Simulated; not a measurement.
Bond stretch in GeC, lowest triplet found (which spin is the ground state isn't settled by this scan).

Methods: ROMP2 = unnamed code with MP2 on ROHF/cc-pVDZ, cores with 3d frozen; ROHF/cc-pVDZ; CASSCF(8,8)/cc-pVDZ.

Total energies in hartree (comparable only within one method and basis):

| R / Å | ROMP2 | ROHF | CASSCF(8,8) |
|---|---|---|---|
| 1.40 | -2113.01125 | -2112.86720 | -2112.94017 |
| 1.54 | -2113.12684 | -2112.97650 | -2113.05717 |
| 1.63 | -2113.16385 | -2113.00870 | -2113.09502 |
| 1.69 | -2113.17787 | -2113.01932 | -2113.10958 |
| 1.80 | -2113.18822 | -2113.02354 | -2113.12114 |
| 1.86 | -2113.17411 | -2113.02345 | -2113.12165 |
| 1.90 | -2113.17520 | -2113.02245 | -2113.12039 |
| 1.99 | -2113.17364 | -2113.01581 | -2113.11419 |
| 2.04 | -2113.16482 | -2113.01052 | -2113.10933 |
| 2.13 | -2113.14881 | -2113.00100 | -2113.09902 |
| 2.21 | -2113.13663 | -2112.99257 | -2113.08893 |
| 2.34 | -2113.11948 | -2112.97904 | -2113.07208 |

The scan ran from 1.40 to 6.64 Å; beyond the distances shown full CI changes its symmetry label. The T1 diagnostic of CCSD on the restricted reference of ROMP2 exceeds 0.045 at 1.40 to 1.80, 2.04 to 2.34 Å.
